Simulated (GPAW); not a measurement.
# Ti3Ag (P4/mmm): the Ag L₃ absorption edge, part 2 of 3

Aim: the near-edge shape at the Ag L₃ edge of Ti3Ag (P4/mmm), and what the core hole does to it.

GPAW 26.7.0; X-ray absorption from dipole matrix elements to empty bands, plane-wave PAW revPBE.

So far. Step 2 (The field without a hole): The mesh shows no gap, so the system is treated as a metal and the core electron is put at the Fermi level (neutral cell). Step 3 (Spectrum without a core hole, Ag atom 1): Main maxima below 30 eV (height): 2.0 eV (1.71), 11.2 eV (1.21), 18.0 eV (0.94) and 24.0 eV (1.12). At an L edge the dipole rule selects empty d and s states; the absorber's d shell is nominally full, so the onset shows only d character mixed into the empty bands.

## Step 5: Spectrum with XCH, Ag atom 1

The holes are 7.1 Å apart. In GPAW the data set carries the hole's charge, so charge=0 means a charged cell and charge=-1 a neutral one. The excited electron is kept in the cell, where it fills the lowest empty states and screens the hole. After the field has converged, empty bands are computed with the density fixed and the dipole matrix elements are summed.

File xas.py:

```python
import numpy as np
from ase import Atoms
from ase.parallel import parprint, paropen
from gpaw import GPAW, PW, FermiDirac, Mixer, MixerDif, setup_paths
from gpaw.test import gen
setup_paths.insert(0, '.')
gen('Ag', name='fch2p', xcname='revPBE', corehole=(2, 1, 1), write_xml=True)
from gpaw.mpi import world
world.barrier()

atoms = Atoms('Ag4Ti12',
    cell=[[-4.187, -4.187, -3.95],
     [4.187, 4.187, -3.95],
     [4.187, -4.187, -3.95]],
    scaled_positions=[[0, 0, 0],
     [0.5, 0.5, 0],
     [0.5, 0, 0.5],
     [0, 0.5, 0.5],
     [0.75, 0.25, 0],
     [0.25, 0.75, 0],
     [0.25, 0.25, 0.5],
     [0.75, 0.75, 0.5],
     [0.5, 0.75, 0.25],
     [0, 0.25, 0.25],
     [0, 0.75, 0.75],
     [0.5, 0.25, 0.75],
     [0.75, 0, 0.75],
     [0.25, 0.5, 0.75],
     [0.25, 0, 0.25],
     [0.75, 0.5, 0.25]],
    pbc=True)
atoms.calc = calc = GPAW(legacy_gpaw=True, mode=PW(430), xc='revPBE', setups={0: 'fch2p'},
    kpts={'size': (3, 3, 3), 'gamma': True}, occupations=FermiDirac(0.1),
    charge=-1, mixer=Mixer(0.1, 5, 50), maxiter=150,
    convergence={'density': 0.0001}, txt='scf.txt')
energy = atoms.get_potential_energy() + calc.get_reference_energy()
ef = calc.get_fermi_level()
out = dict(energy=energy, fermi=ef, forces=atoms.get_forces().tolist())
parprint(f'all-electron energy {energy:.4f} eV, Fermi level {ef:.4f} eV')
ev = np.array([[calc.get_eigenvalues(k, s) for k in range(len(calc.get_ibz_k_points()))] for s in range(calc.get_number_of_spins())])
out['homo'], out['lumo'], out['counts'] = ev[ev < ef].max(), ev[ev > ef].min(), sorted(set((ev < ef).sum((0, 2)).tolist()))
out['filled'] = (ev[:, 0] < ef).sum(1).tolist()

from ase.units import Ha
from gpaw.xas import dipole_matrix_elements
nb = int(calc.get_number_of_electrons() / 2) + 227
top, nb = nb, nb + 8 + nb // 12
nscf = calc.fixed_density(kpts={'size': (4, 4, 4), 'gamma': True}, nbands=nb,
    convergence={'bands': top, 'eigenstates': 1e-5}, maxiter=60, txt='nscf.txt')
cell = atoms.cell.array
ops = [cell.T @ U.T @ np.linalg.inv(cell.T) for U in nscf.wfs.kd.symmetry.op_scc]
E = np.arange(-6, 34, 0.1)
fwhm = np.interp(E, [4, 25], [2.4, 3.5])
Y, X, zero, highest = 0, 0, 1e9, 1e9
for spin in range(nscf.get_number_of_spins()):
    wfs = nscf.wfs
    A = dipole_matrix_elements(wfs.setups[0])
    eps = np.zeros((wfs.kd.nibzkpts, nb))
    d = np.zeros((3, A.shape[1], wfs.kd.nibzkpts, nb), complex)
    for kpt in wfs.kpt_u:
        if kpt.s == spin and 0 in kpt.P_ani:
            eps[kpt.k] = kpt.eps_n * Ha
            d[:, :, kpt.k] = (kpt.weight * wfs.nspins / 2) ** 0.5 * np.inner(A, kpt.P_ani[0])
    world.sum(eps)
    world.sum(d)
    T = np.einsum('amkn,bmkn->abkn', d, d.conj()).real
    T = sum(np.einsum('ai,ijkn,bj->abkn', R, T, R) for R in ops) / len(ops)
    empty = eps > ef
    zero, highest = min(zero, eps[empty].min()), min(highest, eps[:, top - 1].min())
    lines = [(eps, T, empty)] if spin == 0 else lines + [(eps, T, empty)]
for eps, T, empty in lines:
    f = np.einsum('aakn->akn', T).reshape(3, -1)
    x = eps.ravel() - zero
    w = np.interp(x, E, fwhm) / 2.35482
    g = np.exp(-0.5 * ((E[:, None] - x) / w) ** 2) / (w * (2 * np.pi) ** 0.5)
    Y = Y + (f * empty.ravel()) @ g.T
    X = X + (f * ~empty.ravel()) @ g.T
out.update(E=E.round(2).tolist(), xas=Y.tolist(), xes=X.tolist(), zero=zero, valid=highest - zero, nk=len(eps), nb=nb)
for i in range(0, len(E), 10):
    parprint(f'{E[i]:7.2f}', *(f'{v:10.3e}' for v in Y[:, i]))
import json
with paropen('out.json', 'w') as f:
    json.dump(out, f)
```

Command:

```bash
OMP_NUM_THREADS=1 mpirun -n 4 gpaw python xas.py
```

Numbers of over 12 decimals in the logs are rounded to 6 here.

What it wrote:

```text
Input parameters:
  charge: -1
  convergence: {density: 0.0001}
  kpts: {gamma: True,
         size: (3, 3, 3)}
  maxiter: 150
  mixer: {backend: pulay,
          beta: 0.1,
          method: separate,
          nmaxold: 5,
          weight: 50}
  mode: {ecut: 430.0,
         name: pw}
  occupations: {fixmagmom: False,
                name: fermi-dirac,
                width: 0.1}
  setups: {0: fch2p}
  xc: revPBE

Initialize ...

[... PAW data sets ...]

Reference energy: -853740.701376  # eV

Spin-paired calculation

[... convergence settings ...]
Symmetries present (total): 16
  [... symmetry matrices ...]

27 k-points: 3 x 3 x 3 Monkhorst-Pack grid
6 k-points in the irreducible part of the Brillouin zone
       k-points in crystal coordinates                weights
   0:     0.00000000    0.00000000    0.00000000          1/27
   1:     0.33333333   -0.33333333    0.00000000          4/27
   2:     0.33333333   -0.33333333    0.33333333          4/27
   3:     0.33333333    0.00000000    0.33333333          8/27
   4:     0.33333333    0.33333333    0.00000000          8/27
   5:     0.33333333    0.33333333    0.33333333          2/27

Wave functions: Plane wave expansion
  Cutoff energy: 430.000 eV
  Number of coefficients (min, max): 5593, 5630
  Pulay-stress correction: 0.000000 eV/Ang^3 (de/decut=0.000000)
  Using FFTW library
  Wavefunction extrapolation:
    Improved wavefunction reuse through dual PAW basis

Occupation numbers: Fermi-Dirac:
  width: 0.1000  # eV

Eigensolver
   Davidson(niter=2)

Densities:
  Coarse grid: 35*35*35 grid
  Fine grid: 70*70*70 grid
  Total Charge: 0.000000

Density mixing:
  Method: separate
  Backend: pulay
  Linear mixing parameter: 0.1
  old densities: 5
  Width of damping distribution: 1.1
  Damping of long wavelength oscillations: 50

[... Hamiltonian set-up ...]
Number of atoms: 16
Number of atomic orbitals: 204
Number of bands in calculation: 132
Number of valence electrons: 213
Bands to converge: occupied

... initialized

Initializing position-dependent things.

Density initialized from atomic densities
Creating initial wave functions:
  132 bands from LCAO basis set

                Ag

                     Ti
               Ti      Ti
                Ag        Ag
          Ti        Ti

              Ag     Ti         Ti
               Ti        Ti
                   Ti
                    Ti
            Ti

Atomic positions and initial magnetic moments

Positions:
   0 Ag     0.000000    0.000000    0.000000    ( 0.0000,  0.0000,  0.0000)
   1 Ag     0.000000    0.000000   -3.950000    ( 0.0000,  0.0000,  0.0000)
   2 Ag     0.000000   -4.187000   -3.950000    ( 0.0000,  0.0000,  0.0000)
   3 Ag     4.187000    0.000000   -3.950000    ( 0.0000,  0.0000,  0.0000)
   4 Ti    -2.093500   -2.093500   -3.950000    ( 0.0000,  0.0000,  0.0000)
   5 Ti     2.093500    2.093500   -3.950000    ( 0.0000,  0.0000,  0.0000)
   6 Ti     2.093500   -2.093500   -3.950000    ( 0.0000,  0.0000,  0.0000)
[...]
13 Ti     4.187000   -2.093500   -5.925000    ( 0.0000,  0.0000,  0.0000)
  14 Ti     0.000000   -2.093500   -1.975000    ( 0.0000,  0.0000,  0.0000)
  15 Ti     0.000000   -2.093500   -5.925000    ( 0.0000,  0.0000,  0.0000)

Unit cell:
           periodic     x           y           z      points  spacing
  1. axis:    yes   -4.187000   -4.187000   -3.950000    35     0.1642
  2. axis:    yes    4.187000    4.187000   -3.950000    35     0.1642
  3. axis:    yes    4.187000   -4.187000   -3.950000    35     0.1692

  Lengths:   7.117896   7.117896   7.117896
  Angles:   72.063809  72.063809 112.586932

Effective grid spacing dv^(1/3) = 0.1862

iter:   1  -107.475586
iter:   2   -94.373081   -0.32  -1.23
iter:   3   -91.621620   -0.63  -1.38
iter:   4   -91.088588   -1.03  -1.59
iter:   5   -90.884690   -1.53  -1.86
iter:   6   -90.881704   -2.32  -1.97
iter:   7   -90.910935c  -2.59  -2.16
iter:   8   -90.900618c  -2.88  -2.66
iter:   9   -90.898388c  -3.30  -2.92
iter:  10   -90.898856c  -3.57  -2.98
iter:  11   -90.897025c  -3.72  -3.10
iter:  12   -90.897270c  -4.50  -3.44
iter:  13   -90.899212c  -4.09  -3.55
iter:  14   -90.897350c  -4.22  -3.46
iter:  15   -90.897622c  -5.30  -3.67
iter:  16   -90.897787c  -5.42  -3.96
iter:  17   -90.897599c  -5.72  -4.34c
iter:  18   -90.897573c  -6.07  -4.36c
iter:  19   -90.897604c  -6.42  -4.56c
iter:  20   -90.897596c  -6.74  -4.94c
iter:  21   -90.897630c  -6.88  -4.94c
iter:  22   -90.897622c  -7.30  -5.24c
iter:  23   -90.897614c  -7.48c -5.38c

Converged after 23 iterations.

Dipole moment: (-0.000000, -0.000000, 0.000000) |e|*Ang

Energy contributions relative to reference atoms: (reference = -853740.701376)

Kinetic:        +53.990391
Potential:      -59.611699
External:        +0.000000
XC:             -86.274773
Entropy (-ST):   -0.833111
Local:           +1.415023
SIC:             +0.000000
--------------------------
Free energy:    -91.314170
Extrapolated:   -90.897614

Showing only first 2 kpts
 Kpt  Band  Eigenvalues  Occupancy
  0   104      8.44098    1.53125
  0   105      8.46896    1.42354
  0   106      8.47229    1.40979
  0   107      8.47229    1.40978

  1   104      8.33808    1.80278
  1   105      8.39665    1.67154
  1   106      8.49581    1.30744
[...]
Fermi level: 8.55936

No gap
No difference between direct/indirect transitions

Forces in eV/Ang:
  0 Ag   -0.00000    0.00000    0.00000
  1 Ag    0.00000    0.00000    0.00000
  2 Ag    0.00000    0.00000   -0.00000
  3 Ag    0.00000    0.00000   -0.00000
  4 Ti    0.03078    0.03078    0.00000
  5 Ti   -0.03078   -0.03078    0.00000
  6 Ti   -0.03078    0.03078    0.00000
[...]
13 Ti   -0.00000    0.10658   -0.10565
 14 Ti    0.00000   -0.10658   -0.10565
 15 Ti    0.00000   -0.10658    0.10565
Scalar-relativistic atomic revPBE calculation for Ag (Silver, Z=47)
Core hole in 2p state (2p occupation: 5.0)
750 radial gridpoints.
|------------------------------------------------|
|------------------------------------------------|
[... the atom generator's iteration count ...]

Energy contributions:
-------------------------
Kinetic:    +5388.846585
XC:          -144.401258
Potential: -10433.426034
-------------------------
Total:      -5188.980706

state      eigenvalue         ekin         rmax
-----------------------------------------------
1s^2.0 :  -936.920338  1182.703000        0.020
2s^2.0 :  -141.114504   247.079060        0.113
2p^5.0 :  -127.556082   235.676777        0.091
3s^2.0 :   -26.685264    70.053102        0.329
3p^6.0 :   -22.110450    65.315832        0.320
3d^10.0:   -14.873576    59.909738        0.266
4s^2.0 :    -4.103578    17.886621        0.805
4p^6.0 :    -2.737672    15.011912        0.852
4d^10.0:    -0.761551     9.191760        0.978
5s^1.0 :    -0.464131     2.037690        2.268
5p^0.0 :    -0.264906     1.117485        2.888
-----------------------------------------------
(units: Bohr and Hartree)

Generating PAW setup
Kinetic energy of the core from tauc = 5337.676128028938
Cutoffs:
rc(s)=2.430
rc(p)=2.510
rc(d)=2.230
rc(vbar)=2.460
rc(comp)=2.370
rc(nct)=2.510

Kinetic energy of the core states: 5204.819821
Charge: 1.0
Core electrons: 29.0
Valence electrons: 17.0
Pseudo-core charge: 0.052123
Shape function alpha=1.780
Pseudo-electron charge 5.108086
state    eigenvalue         norm
--------------------------------
5s(1) :    -0.464131     1.101792
*s    :     0.535869
4p(6) :    -2.737672     0.076168
5p(0) :    -0.264906     1.011571
4d(10):    -0.761551     0.349716
*d    :     0.238449
--------------------------------

Diagonalizing with gridspacing h=0.050

state   all-electron     PAW
-------------------------------
5s:      -0.464131    -0.464374
4p:      -2.737672    -2.738148
4d:      -0.761551    -0.762408
*f:                   -0.024797
-------------------------------
all-electron energy -853831.5990 eV, Fermi level 8.5594 eV
[...]
31.00  3.029e-06  3.029e-06  2.728e-06
  32.00  2.939e-06  2.939e-06  2.687e-06
  33.00  2.810e-06  2.810e-06  2.688e-06
```

The job ended after 6 min (4 MPI ranks of Arm Neoverse V2, shared host; peak memory 0.63 GiB; 24 min of CPU time).

The Ag L₃ spectrum, Ag atom 1, excited-electron core hole (neutral cell) (energy from the lowest empty level; intensity scaled to a mean of 1 over the first 20 eV; polarised curves are means over the symmetry-equivalent atoms):

| E (eV) | isotropic | ε ⊥ c | ε ∥ c |
| --- | --- | --- | --- |
| -2.0 | 0.03 | 0.03 | 0.02 |
| -1.5 | 0.07 | 0.08 | 0.07 |
| -1.0 | 0.17 | 0.18 | 0.16 |
| -0.5 | 0.33 | 0.34 | 0.31 |
| 0.0 | 0.53 | 0.55 | 0.50 |
| 0.5 | 0.75 | 0.77 | 0.73 |
| 1.0 | 0.97 | 0.97 | 0.95 |
| 1.5 | 1.14 | 1.14 | 1.13 |
| 2.0 | 1.23 | 1.23 | 1.23 |
| 2.5 | 1.17 | 1.17 | 1.18 |
| 3.0 | 0.99 | 0.99 | 1.01 |
| 3.5 | 0.75 | 0.74 | 0.76 |
| 4.0 | 0.54 | 0.53 | 0.55 |
| 4.5 | 0.43 | 0.42 | 0.44 |
| 5.0 | 0.41 | 0.40 | 0.41 |
| 5.5 | 0.44 | 0.44 | 0.45 |
| 6.0 | 0.51 | 0.51 | 0.53 |
| 6.5 | 0.61 | 0.60 | 0.64 |
| 7.0 | 0.74 | 0.72 | 0.77 |
| 7.5 | 0.88 | 0.86 | 0.92 |
| 8.0 | 1.03 | 1.01 | 1.06 |
| 8.5 | 1.16 | 1.15 | 1.17 |
| 9.0 | 1.26 | 1.27 | 1.26 |
| 9.5 | 1.34 | 1.35 | 1.32 |
| 10.0 | 1.38 | 1.39 | 1.36 |
| 10.5 | 1.38 | 1.38 | 1.36 |
| 11.0 | 1.35 | 1.35 | 1.35 |
| 11.5 | 1.31 | 1.30 | 1.32 |
| 12.0 | 1.27 | 1.26 | 1.29 |
| 12.5 | 1.24 | 1.23 | 1.26 |
| 13.0 | 1.20 | 1.19 | 1.22 |
| 13.5 | 1.15 | 1.14 | 1.17 |
| 14.0 | 1.10 | 1.10 | 1.11 |
| 14.5 | 1.05 | 1.05 | 1.05 |
| 15.0 | 1.02 | 1.02 | 1.00 |
| 15.5 | 1.00 | 1.01 | 0.97 |
| 16.0 | 1.00 | 1.02 | 0.96 |
| 16.5 | 1.03 | 1.05 | 0.98 |
| 17.0 | 1.07 | 1.08 | 1.03 |
| 17.5 | 1.10 | 1.11 | 1.07 |
| 18.0 | 1.10 | 1.11 | 1.09 |
| 18.5 | 1.07 | 1.07 | 1.07 |
| 19.0 | 1.02 | 1.02 | 1.02 |
| 19.5 | 0.97 | 0.98 | 0.96 |
| 20.0 | 0.95 | 0.96 | 0.93 |
| 20.5 | 0.97 | 0.98 | 0.94 |
| 21.0 | 1.03 | 1.04 | 1.00 |
| 21.5 | 1.12 | 1.13 | 1.10 |
| 22.0 | 1.22 | 1.22 | 1.21 |
| 22.5 | 1.30 | 1.29 | 1.32 |
| 23.0 | 1.35 | 1.33 | 1.39 |
| 23.5 | 1.36 | 1.33 | 1.41 |
| 24.0 | 1.34 | 1.30 | 1.40 |
| 24.5 | 1.29 | 1.26 | 1.36 |
| 25.0 | 1.23 | 1.20 | 1.30 |
| 25.5 | 1.17 | 1.13 | 1.23 |
| 26.0 | 1.11 | 1.07 | 1.17 |
| 26.5 | 1.05 | 1.02 | 1.11 |
| 27.0 | 1.00 | 0.98 | 1.05 |
| 27.5 | 0.96 | 0.95 | 1.00 |
| 28.0 | 0.94 | 0.93 | 0.96 |
| 28.5 | 0.93 | 0.93 | 0.93 |
| 29.0 | 0.93 | 0.94 | 0.91 |
| 29.5 | 0.95 | 0.97 | 0.91 |
| 30.0 | 0.97 | 0.99 | 0.92 |
| 30.5 | 0.98 | 1.01 | 0.92 |
| 31.0 | 0.99 | 1.02 | 0.92 |
| 31.5 | 0.98 | 1.01 | 0.91 |
| 32.0 | 0.96 | 0.99 | 0.91 |

Main maxima below 30 eV (height): 2.0 eV (1.23), 10.2 eV (1.38), 17.8 eV (1.10) and 23.4 eV (1.36). 

## Step 6: Spectrum with FCH, Ag atom 1

The holes are 7.1 Å apart. In GPAW the data set carries the hole's charge, so charge=0 means a charged cell and charge=-1 a neutral one. The excited electron is left out and a uniform background balances the charge. After the field has converged, empty bands are computed with the density fixed and the dipole matrix elements are summed.

Changed against the first core-hole run: core hole to FCH.

Changes to xas.py since step 5:

```diff
@@ -33,3 +33,3 @@
     kpts={'size': (3, 3, 3), 'gamma': True}, occupations=FermiDirac(0.1),
-    charge=-1, mixer=Mixer(0.1, 5, 50), maxiter=150,
+    charge=0, mixer=Mixer(0.1, 5, 50), maxiter=150,
     convergence={'density': 0.0001}, txt='scf.txt')
```

What it wrote:

```text
Input parameters:
  convergence: {density: 0.0001}
  kpts: {gamma: True,
         size: (3, 3, 3)}
  maxiter: 150
  mixer: {backend: pulay,
          beta: 0.1,
          method: separate,
          nmaxold: 5,
          weight: 50}
  mode: {ecut: 430.0,
         name: pw}
  occupations: {fixmagmom: False,
                name: fermi-dirac,
                width: 0.1}
  setups: {0: fch2p}
  xc: revPBE

Initialize ...

[...]
*d    :     0.238449
--------------------------------

Diagonalizing with gridspacing h=0.050

state   all-electron     PAW
-------------------------------
5s:      -0.464131    -0.464374
4p:      -2.737672    -2.738148
4d:      -0.761551    -0.762408
*f:                   -0.024797
-------------------------------
all-electron energy -853840.1096 eV, Fermi level 8.5211 eV
[...]
32.00  2.948e-06  2.948e-06  2.687e-06
  33.00  2.817e-06  2.817e-06  2.683e-06
[key lines of the parts left out:]
Converged after 23 iterations.
Dipole moment: (0.000000, -0.000000, 0.000000) |e|*Ang
Free energy:    -99.853933
Fermi level: 8.52109
```

Run time: 5.9 min. Hardware: 4 MPI ranks; peak memory 0.62 GiB; 24 min of CPU time.

| E (eV) | first run | this run |
| --- | --- | --- |
| -2.0 | 0.03 | 0.03 |
| -1.0 | 0.17 | 0.18 |
| 0.0 | 0.53 | 0.55 |
| 1.0 | 0.97 | 0.97 |
| 2.0 | 1.23 | 1.23 |
| 3.0 | 0.99 | 1.00 |
| 4.0 | 0.54 | 0.55 |
| 5.0 | 0.41 | 0.40 |
| 6.0 | 0.51 | 0.51 |
| 7.0 | 0.74 | 0.72 |
| 8.0 | 1.03 | 1.01 |
| 9.0 | 1.26 | 1.25 |
| 10.0 | 1.38 | 1.37 |
| 11.0 | 1.35 | 1.35 |
| 12.0 | 1.27 | 1.28 |
| 13.0 | 1.20 | 1.21 |
| 14.0 | 1.10 | 1.11 |
| 15.0 | 1.02 | 1.02 |
| 16.0 | 1.00 | 1.00 |
| 17.0 | 1.07 | 1.06 |
| 18.0 | 1.10 | 1.10 |
| 19.0 | 1.02 | 1.03 |
| 20.0 | 0.95 | 0.95 |
| 21.0 | 1.03 | 1.02 |
| 22.0 | 1.22 | 1.20 |
| 23.0 | 1.35 | 1.34 |
| 24.0 | 1.34 | 1.34 |
| 25.0 | 1.23 | 1.24 |
| 26.0 | 1.11 | 1.12 |
| 27.0 | 1.00 | 1.01 |
| 28.0 | 0.94 | 0.94 |
| 29.0 | 0.93 | 0.93 |
| 30.0 | 0.97 | 0.97 |
| 31.0 | 0.99 | 0.99 |
| 32.0 | 0.96 | 0.97 |

Against the first run the r.m.s. difference is 1 %. The highest intensity below 24 eV goes from 10.2 eV (1.38) to 10.4 eV (1.38).

The photon energy of the zero moves by +0.01 eV.

## Step 7: Spectrum with HCH, Ag atom 1

The holes are 7.1 Å apart. The data set carries half a charge, which charge=0 leaves uncompensated but for the background. Half a hole is Slater's transition state, a compromise that weakens the attraction. After the field has converged, empty bands are computed with the density fixed and the dipole matrix elements are summed.

Changed against the first core-hole run: core hole from full to half.

Changes to xas.py since step 6:

```diff
@@ -6,3 +6,3 @@
 setup_paths.insert(0, '.')
-gen('Ag', name='fch2p', xcname='revPBE', corehole=(2, 1, 1), write_xml=True)
+gen('Ag', name='hch2p', xcname='revPBE', corehole=(2, 1, 0.5), write_xml=True)
 from gpaw.mpi import world
@@ -31,3 +31,3 @@
     pbc=True)
-atoms.calc = calc = GPAW(legacy_gpaw=True, mode=PW(430), xc='revPBE', setups={0: 'fch2p'},
+atoms.calc = calc = GPAW(legacy_gpaw=True, mode=PW(430), xc='revPBE', setups={0: 'hch2p'},
     kpts={'size': (3, 3, 3), 'gamma': True}, occupations=FermiDirac(0.1),
```

What it wrote:

```text
Input parameters:
  convergence: {density: 0.0001}
  kpts: {gamma: True,
         size: (3, 3, 3)}
  maxiter: 150
  mixer: {backend: pulay,
          beta: 0.1,
          method: separate,
          nmaxold: 5,
          weight: 50}
  mode: {ecut: 430.0,
         name: pw}
  occupations: {fixmagmom: False,
                name: fermi-dirac,
                width: 0.1}
  setups: {0: hch2p}
  xc: revPBE

Initialize ...

[...]
*d    :     0.499500
--------------------------------

Diagonalizing with gridspacing h=0.050

state   all-electron     PAW
-------------------------------
5s:      -0.301431    -0.301607
4p:      -2.428268    -2.428765
4d:      -0.500500    -0.501342
*f:                    0.024119
-------------------------------
all-electron energy -855549.0728 eV, Fermi level 8.5071 eV
[...]
32.00  3.229e-06  3.229e-06  2.930e-06
  33.00  3.085e-06  3.085e-06  2.915e-06
[key lines of the parts left out:]
Converged after 26 iterations.
Dipole moment: (-0.000000, -0.000000, 0.000000) |e|*Ang
Free energy:    -90.814160
Fermi level: 8.50711
```

Elapsed: 6.1 min, on 4 MPI ranks; peak memory 0.62 GiB; 24 min of CPU time.

| E (eV) | first run | this run |
| --- | --- | --- |
| -2.0 | 0.03 | 0.04 |
| -1.0 | 0.17 | 0.23 |
| 0.0 | 0.53 | 0.68 |
| 1.0 | 0.97 | 1.17 |
| 2.0 | 1.23 | 1.45 |
| 3.0 | 0.99 | 1.20 |
| 4.0 | 0.54 | 0.64 |
| 5.0 | 0.41 | 0.42 |
| 6.0 | 0.51 | 0.48 |
| 7.0 | 0.74 | 0.68 |
| 8.0 | 1.03 | 0.95 |
| 9.0 | 1.26 | 1.17 |
| 10.0 | 1.38 | 1.29 |
| 11.0 | 1.35 | 1.29 |
| 12.0 | 1.27 | 1.23 |
| 13.0 | 1.20 | 1.17 |
| 14.0 | 1.10 | 1.08 |
| 15.0 | 1.02 | 0.98 |
| 16.0 | 1.00 | 0.94 |
| 17.0 | 1.07 | 0.99 |
| 18.0 | 1.10 | 1.03 |
| 19.0 | 1.02 | 0.97 |
| 20.0 | 0.95 | 0.88 |
| 21.0 | 1.03 | 0.92 |
| 22.0 | 1.22 | 1.08 |
| 23.0 | 1.35 | 1.22 |
| 24.0 | 1.34 | 1.25 |
| 25.0 | 1.23 | 1.17 |
| 26.0 | 1.11 | 1.06 |
| 27.0 | 1.00 | 0.96 |
| 28.0 | 0.94 | 0.88 |
| 29.0 | 0.93 | 0.86 |
| 30.0 | 0.97 | 0.88 |
| 31.0 | 0.99 | 0.91 |
| 32.0 | 0.96 | 0.90 |

Against the first run the r.m.s. difference is 9 %. Another feature, at 2.2 eV (1.45), becomes the highest below 24 eV; the one at 10.2 eV (1.38) is now at 10.6 eV (1.31).

(Continued in part 3 of 3.)

[Banner, clock and machine lines of the logs are left out without a mark of their own.]

[Logs are printed without paths, hosts, clocks, repeated set-up lines and the standing remarks that a program may print on its own settings, such as how far it seeks lower states.]

[Hosts, paths, dates, database ids (printed as entryN), source tags and the programs' standing remarks are cut or masked in the printed files.]

[Lists of maxima count a maximum above −3 eV only where it reaches 4 % of the highest in the window and stands out from its surroundings by 2 % of it (1.5 % where it reaches 55 %); shoulders and weaker maxima are passed over, and of the rest the first, up to two pre-edge ones and the few strongest are named.]
